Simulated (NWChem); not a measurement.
```
               SMILES     formula       geometry optimised at
-  ------------------  ----------  --------------------------
A  [SiH3]O[SiH](Cl)Cl   Si2H4OCl2               PBE0/def2-SVP
B  Cl[Si@@H](F)/C=C\F  C2H3ClF2Si               PBE0/def2-SVP
C       [SiH](O)(O)Cl    SiH3O2Cl               PBE0/def2-SVP
D        C[Si](C)(O)F    C2H7FOSi  B3LYP/6-31G* (spherical d)
```

### Question
Rank by solvation free energy in water, lowest first, as NWChem gives it at B3LYP/def2-SVP with SMD on gas-phase geometries. Flexible species stand in one conformer each, which need not be the lowest.

### Answer
C (-7.4 kcal/mol), D (-3.4 kcal/mol), B (0.4 kcal/mol), A (1.6 kcal/mol)
